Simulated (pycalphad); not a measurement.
## Effect of Cu content in Al-Li-Cu

All values are pycalphad results on the COST 507 light-alloy database (1999) (1 atm), not direct measurements. The data set is of 1999 and partly superseded. Phase fractions are per mole of atoms.

| alloy | liquidus (K) | first solid | solidus (K) | phases at 580 K |
|---|---|---|---|---|
| Al-3.89Li-0.09Cu (at.%) | 933 | FCC_A1 | 925 | FCC_A1 0.99, ALCULI_T2 0.01 |
| Al-3.89Li-0.28Cu (at.%) | 932 | FCC_A1 | 907 | FCC_A1 0.98, ALCULI_T2 0.02 |
| Al-3.89Li-0.37Cu (at.%) | 931 | FCC_A1 | 900 | FCC_A1 0.97, ALCULI_T2 0.03 |
| Al-3.89Li-0.74Cu (at.%) | 929 | FCC_A1 | 871 | FCC_A1 0.95, ALCULI_T2 0.04, ALCULI_T1 0.01 |
| Al-3.89Li-1.11Cu (at.%) | 927 | FCC_A1 | 848 | FCC_A1 0.95, ALCULI_T1 0.03, ALCULI_T2 0.02 |
| Al-3.89Li-1.48Cu (at.%) | 924 | FCC_A1 | 829 | FCC_A1 0.94, ALCULI_T1 0.05, ALCULI_T2 0.01 |

Database names, with the compositions (at.%) that they take in these runs: ALCULI_T2: Al 57 Li 32 Cu 11; ALCULI_T1: Al 50 Li 25 Cu 25. FCC_A1 is fcc.
